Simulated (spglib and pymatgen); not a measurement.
Space group P2₁/c (No. 14); a = 9.2493 Å, b = 7.2235 Å, c = 8.9984 Å, α = 90.00°, β = 114.21°, γ = 90.00°

```
atom  site  symmetry       x       y       z
----  ----  --------  ------  ------  ------
Sn      4e         1  0.3799  0.7552  0.0346
H       4e         1  0.8984  0.4698  0.0944
H       4e         1  0.9503  0.2993  0.0148
H       4e         1  0.0095  0.2513  0.2948
H       4e         1  0.1564  0.2913  0.4620
Cl      4e         1  0.2828  0.9916  0.1844
Cl      4e         1  0.3076  0.4980  0.3037
O       4e         1  0.8935  0.3308  0.0862
O       4e         1  0.0677  0.2043  0.4077
```

Generate every atomic position in the conventional cell.

36 atoms, in fractional coordinates:

```csv
atom,x,y,z
Sn,0.3799,0.7448,0.5346
Sn,0.3799,0.7552,0.0346
Sn,0.6201,0.2448,0.9654
Sn,0.6201,0.2552,0.4654
H,0.1016,0.5302,0.9056
H,0.1016,0.9698,0.4056
H,0.8984,0.0302,0.5944
H,0.8984,0.4698,0.0944
H,0.0497,0.7007,0.9852
H,0.0497,0.7993,0.4852
H,0.9503,0.2007,0.5148
H,0.9503,0.2993,0.0148
H,0.0095,0.2487,0.7948
H,0.0095,0.2513,0.2948
H,0.9905,0.7487,0.7052
H,0.9905,0.7513,0.2052
H,0.1564,0.2087,0.9620
H,0.1564,0.2913,0.4620
H,0.8436,0.7087,0.5380
H,0.8436,0.7913,0.0380
Cl,0.2828,0.5084,0.6844
Cl,0.2828,0.9916,0.1844
Cl,0.7172,0.0084,0.8156
Cl,0.7172,0.4916,0.3156
Cl,0.3076,0.0020,0.8037
Cl,0.3076,0.4980,0.3037
Cl,0.6924,0.5020,0.6963
Cl,0.6924,0.9980,0.1963
O,0.1065,0.6692,0.9138
O,0.1065,0.8308,0.4138
O,0.8935,0.1692,0.5862
O,0.8935,0.3308,0.0862
O,0.0677,0.2043,0.4077
O,0.0677,0.2957,0.9077
O,0.9323,0.7043,0.0923
O,0.9323,0.7957,0.5923
```

Structure: Materials Project mp-721686, relaxed with DFT. By spglib and pymatgen, symprec 0.01 Å.
